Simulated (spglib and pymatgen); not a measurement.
Here is the system:

```yaml
crystal:
  lattice:
    - [6.83505, 0.00000, 0.00000]
    - [0.00000, 6.72779, 0.00000]
    - [-2.67215, 0.00000, 9.23018]
  atoms:
    - { symbol: Sr, position: [0.95120, 0.94800, 0.66510] }
    - { symbol: Sr, position: [0.95120, 0.05200, 0.16510] }
    - { symbol: Si, position: [0.53920, 0.02610, 0.82830] }
    - { symbol: Si, position: [0.53920, 0.97390, 0.32830] }
    - { symbol: Si, position: [0.10910, 0.39500, 0.57380] }
    - { symbol: Si, position: [0.10910, 0.60500, 0.07380] }
    - { symbol: Si, position: [0.29640, 0.38080, 0.88400] }
    - { symbol: Si, position: [0.29640, 0.61920, 0.38400] }
    - { symbol: Si, position: [0.35400, 0.02670, 0.51640] }
    - { symbol: Si, position: [0.35400, 0.97330, 0.01640] }
    - { symbol: Si, position: [0.84960, 0.62330, 0.30940] }
    - { symbol: Si, position: [0.84960, 0.37670, 0.80940] }
    - { symbol: Si, position: [0.48420, 0.37060, 0.18780] }
    - { symbol: Si, position: [0.48420, 0.62940, 0.68780] }
    - { symbol: Si, position: [0.66610, 0.63500, 0.99320] }
    - { symbol: Si, position: [0.66610, 0.36500, 0.49320] }
    - { symbol: N, position: [0.15570, 0.16610, 0.52080] }
    - { symbol: N, position: [0.15570, 0.83390, 0.02080] }
    - { symbol: N, position: [0.31890, 0.12980, 0.86460] }
    - { symbol: N, position: [0.31890, 0.87020, 0.36460] }
    - { symbol: N, position: [0.88800, 0.38250, 0.63330] }
    - { symbol: N, position: [0.88800, 0.61750, 0.13330] }
    - { symbol: N, position: [0.56870, 0.86860, 0.97760] }
    - { symbol: N, position: [0.56870, 0.13140, 0.47760] }
    - { symbol: N, position: [0.07920, 0.42230, 0.93860] }
    - { symbol: N, position: [0.07920, 0.57770, 0.43860] }
    - { symbol: N, position: [0.74640, 0.15700, 0.83090] }
    - { symbol: N, position: [0.74640, 0.84300, 0.33090] }
    - { symbol: N, position: [0.28690, 0.49860, 0.72440] }
    - { symbol: N, position: [0.28690, 0.50140, 0.22440] }
    - { symbol: N, position: [0.70430, 0.58480, 0.82470] }
    - { symbol: N, position: [0.70430, 0.41520, 0.32470] }
    - { symbol: N, position: [0.44570, 0.88260, 0.67240] }
    - { symbol: N, position: [0.44570, 0.11740, 0.17240] }
    - { symbol: N, position: [0.49890, 0.53810, 0.52400] }
    - { symbol: N, position: [0.49890, 0.46190, 0.02400] }
```

Task: Reduce this cell to its standard setting and name the space group.

Result: Monoclinic, point group m, Pearson symbol mP36; the primitive cell holds 36 atoms. Sites, in one of the equivalent choices of origin:

Space group Pc (No. 7); a = 6.8350 Å, b = 6.7278 Å, c = 9.6092 Å, α = γ = 90.00°, β = 106.15°

```json
[
 {"atom": "Sr", "site": "2a", "symmetry": "1", "x": "0.9512", "y": "0.0520", "z": "0.1651"},
 {"atom": "Si", "site": "2a", "symmetry": "1", "x": "0.5392", "y": "0.0261", "z": "0.8283"},
 {"atom": "Si", "site": "2a", "symmetry": "1", "x": "0.1091", "y": "0.6050", "z": "0.0738"},
 {"atom": "Si", "site": "2a", "symmetry": "1", "x": "0.2964", "y": "0.6192", "z": "0.3840"},
 {"atom": "Si", "site": "2a", "symmetry": "1", "x": "0.3540", "y": "0.0267", "z": "0.5164"},
 {"atom": "Si", "site": "2a", "symmetry": "1", "x": "0.8496", "y": "0.6233", "z": "0.3094"},
 {"atom": "Si", "site": "2a", "symmetry": "1", "x": "0.4842", "y": "0.3706", "z": "0.1878"},
 {"atom": "Si", "site": "2a", "symmetry": "1", "x": "0.6661", "y": "0.3650", "z": "0.4932"},
 {"atom": "N", "site": "2a", "symmetry": "1", "x": "0.1557", "y": "0.1661", "z": "0.5208"},
 {"atom": "N", "site": "2a", "symmetry": "1", "x": "0.3189", "y": "0.1298", "z": "0.8646"},
 {"atom": "N", "site": "2a", "symmetry": "1", "x": "0.8880", "y": "0.6175", "z": "0.1333"},
 {"atom": "N", "site": "2a", "symmetry": "1", "x": "0.5687", "y": "0.1314", "z": "0.4776"},
 {"atom": "N", "site": "2a", "symmetry": "1", "x": "0.0792", "y": "0.5777", "z": "0.4386"},
 {"atom": "N", "site": "2a", "symmetry": "1", "x": "0.7464", "y": "0.1570", "z": "0.8309"},
 {"atom": "N", "site": "2a", "symmetry": "1", "x": "0.2869", "y": "0.5014", "z": "0.2244"},
 {"atom": "N", "site": "2a", "symmetry": "1", "x": "0.7043", "y": "0.4152", "z": "0.3247"},
 {"atom": "N", "site": "2a", "symmetry": "1", "x": "0.4457", "y": "0.1174", "z": "0.1724"},
 {"atom": "N", "site": "2a", "symmetry": "1", "x": "0.4989", "y": "0.4619", "z": "0.0240"}
]
```

Structure: Materials Project mp-570598, relaxed with DFT. (spglib and pymatgen; tolerance 0.01 Å.)
